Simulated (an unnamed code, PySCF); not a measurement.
A series of substituents X on one scaffold: silaethenyl-X. All species are isolated molecules in the gas phase. One relaxed conformer stands for each flexible species; it need not be the lowest. Strings in code marks are SMILES.

Quantity: vertical ionisation energy (energy after one electron is removed minus that of the parent at the parent's geometry), in eV. The restricted reference of `C=[SiH]CC`, `C=[SiH]Br`, `C=C[SiH]=C`, `B[SiH]=C`, `C=[SiH]CO`, `C=[SiH][GeH3]`, `C=[SiH][SeH]` and `[C-]#[N+][SiH]=C` is unstable towards unrestricted orbitals.

Level 1: PBE0-D3(BJ)/def2-TZVP (PySCF)
Level 2: PBE/6-31G* // PBE0-D3(BJ)/def2-TZVP (PySCF)
Level 3: minus the HOMO energy of SVWN5/6-31G* // PBE0-D3(BJ)/def2-TZVP (PySCF)
Level 4: HF/def2-TZVPP // PBE0-D3(BJ)/def2-TZVP (unnamed code)

```
species                                                    level 1  level 2  level 3  level 4
---------------------------------------------------------  -------  -------  -------  -------
`C=[SiH][SeH]` (C–Si–Se–H torsion 0°)                         8.10     8.01     5.23     6.88
`C=[SiH]Br`                                                   8.60     8.61     5.68     7.28
`C=[SiH]CO` (C–Si–C–O torsion -4°, Si–C–O–H torsion -47°)     8.48     8.36     5.42     7.08
`C=[SiH]N`                                                    7.74     7.54     4.41     6.44
`B[SiH]=C`                                                    8.76     8.88     6.01     7.15
`C=[SiH][GeH3]`                                               8.45     8.46     5.57     7.04
`C=[SiH]O` (C–Si–O–H torsion 0°)                              8.32     8.21     4.97     7.00
`C=[SiH]OC` (C–Si–O–C torsion 0°)                             8.17     8.02     4.94     6.85
`C=[SiH]CC` (C–Si–C–C torsion 1°)                             8.17     8.18     5.14     6.74
`[C-]#[N+][SiH]=C`                                            9.05     9.05     6.05     7.52
`C=[SiH]O[SiH3]` (C–Si–O–Si torsion 1°)                       8.26     8.16     5.11     6.92
`C=C[SiH]=C` (C–C–Si–C torsion 15°)                           8.06     8.02     5.18     6.60
```
